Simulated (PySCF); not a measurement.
Gas-phase reaction: 3 C4H6 (butadiene) → C4H10 (n-butane) + 4 C2H2 (acetylene)

Energies from PySCF, thermal terms from the rigid-rotor harmonic-oscillator model, ideal gas at 1 bar. 'Table' is the NASA 1993 thermochemical table (part measured, part estimated). † marks an energy on the PBE0/def2-TZVP geometry and frequencies; other levels use their own. All species are closed-shell singlets. B3LYP is the form with VWN-RPA correlation.

Levels: a) B3LYP/def2-TZVP†; b) BLYP/def2-TZVP†; c) LDA/def2-TZVP†; d) PBE0/def2-SVP†; e) PBE0/def2-TZVP.

Problem. Order the levels by the distance of their ΔH°(298 K) from the table for this reaction, closest first.

Solution. b (+9 kJ), a (+26 kJ), e (+76 kJ), d (+115 kJ), c (+154 kJ)

The table gives 457 kJ. The order holds for this reaction alone, and for the 1993 entries, some of which have been revised since.
